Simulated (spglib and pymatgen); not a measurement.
Space group R-3m, hexagonal axes (No. 166); a = 4.036 Å, b = 4.036 Å, c = 19.331 Å, α = 90.00°, β = 90.00°, γ = 120.00°

| atom | site | symmetry | x | y | z |
|---|---|---|---|---|---|
| Li | 3b | -3m | 0.0000 | 0.0000 | 0.5000 |
| Ho | 3a | -3m | 0.0000 | 0.0000 | 0.0000 |
| Se | 6c | 3m | 0.0000 | 0.0000 | 0.2493 |

Problem. With the formal charges Li +1, Ho +3, Se -2, give the electrostatic site potentials and the Ewald energy per formula unit.

Solution. Ewald energy -75.44 eV per LiHoSe2 (-7279 kJ/mol). Potentials: Li (3b) -13.26 V, Ho (3a) -22.28 V, Se (6c) 17.70 V (zero of potential: the cell average). This is the point-charge term alone, without repulsion, polarisation or covalency.

Coordinates from mp-15796 of the Materials Project (computed, not measured). By spglib and pymatgen, symprec 0.01 Å.
